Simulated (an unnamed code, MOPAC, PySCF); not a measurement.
Dissociation curve of OH, doublet.

FCI = full CI/aug-cc-pVDZ, frozen core (unnamed code); UHF/aug-cc-pVDZ (unnamed code); UMP2 = unnamed code with MP2 on UHF/aug-cc-pVDZ, frozen core; UCCSD = CCSD on UHF/aug-cc-pVDZ, frozen core run with the unnamed code; UCCSD(T) = CCSD(T) on UHF/aug-cc-pVDZ, frozen core (unnamed code); CASSCF(7,5)/aug-cc-pVDZ (unnamed code); MRCISD+Q = FIC MRCISD+Q on CASSCF(7,5)/aug-cc-pVDZ, frozen core run with the unnamed code; NEVPT2 = unnamed code with SC NEVPT2 on CASSCF(7,5)/aug-cc-pVDZ, frozen core; NEVPT4(SD) = FIC NEVPT4(SD) on CASSCF(7,5)/aug-cc-pVDZ, frozen core (unnamed code); UCCSDT = CCSDT on UHF/aug-cc-pVDZ, frozen core run with the unnamed code; UCCSDT(Q) = CCSDT(Q) on UHF/aug-cc-pVDZ, frozen core (unnamed code); UKS-PBE0 = unrestricted PBE0/aug-cc-pVDZ (unnamed code); UKS-CAM-B3LYP = unrestricted CAM-B3LYP/aug-cc-pVDZ (unnamed code); UKS-PBE = unnamed code with unrestricted PBE/aug-cc-pVDZ; PM6, unrestricted, heats of formation (MOPAC); UKS-B3LYP/6-31G* = PySCF 2.14.0 with unrestricted B3LYP/6-31G*, spherical d; UKS-B3LYP/LANL2DZ = unrestricted B3LYP/LANL2DZ run with PySCF 2.14.0; UKS-B3LYP/6-311+G** = unrestricted B3LYP/6-311+G**, spherical d (PySCF).

Minimum and curvature come from a quartic fit to the scan points round the minimum, the wavenumber from the most abundant isotopes. The energy at the longest distance isn't given for restricted levels, nor where a curve turns over.

| method | R at the minimum / Å | force constant / mdyn Å⁻¹ | E(3.31 Å) − E(min) / kJ/mol | harmonic wavenumber / cm⁻¹ |
|---|---|---|---|---|
| FCI | 0.980 | 7.55 | 417.5 | 3680 |
| UHF | 0.955 | 9.08 | 283.3 | 4030 |
| UMP2 | 0.975 | 7.94 | 417.6 | 3770 |
| UCCSD | 0.978 | 7.72 | 412.9 | 3720 |
| UCCSD(T) | 0.979 | 7.59 | 417.0 | 3690 |
| CASSCF(7,5) | 0.978 | 7.43 | 350.6 | 3650 |
| MRCISD+Q | 0.979 | 7.60 | 415.2 | 3690 |
| NEVPT2 | 0.981 | 7.63 | 421.8 | 3700 |
| NEVPT4(SD) | 0.980 | 7.58 | 415.8 | 3680 |
| UCCSDT | 0.980 | 7.56 | 417.2 | 3680 |
| UCCSDT(Q) | 0.980 | 7.54 | 417.6 | 3680 |
| UKS-PBE0 | 0.975 | 7.85 | 435.9 | 3750 |
| UKS-CAM-B3LYP | 0.977 | 7.75 | 446.0 | 3730 |
| UKS-PBE | 0.988 | 7.13 | 451.4 | 3570 |
| PM6 | 0.979 | 3.89 | 411.3 | 2640 |
| UKS-B3LYP/6-31G* | 0.983 | 7.35 | 423.5 | 3630 |
| UKS-B3LYP/LANL2DZ | 1.002 | 6.85 | 399.3 | 3500 |
| UKS-B3LYP/6-311+G** | 0.976 | 7.69 | 445.5 | 3710 |

The unrestricted determinant behind UHF, UMP2, UCCSD, UCCSD(T), UCCSDT, UCCSDT(Q) is spin-contaminated at 1.31 to 3.31 Å (<S²> up to 1.8, against 0.75 for a pure doublet). The unrestricted determinant behind UKS-PBE0, UKS-CAM-B3LYP, UKS-B3LYP/LANL2DZ is spin-contaminated at 1.56 to 3.31 Å (<S²> up to 1.7, against 0.75 for a pure doublet). The unrestricted determinant behind UKS-PBE, UKS-B3LYP/6-31G*, UKS-B3LYP/6-311+G** is spin-contaminated at 1.71 to 3.31 Å (<S²> up to 1.7, against 0.75 for a pure doublet).
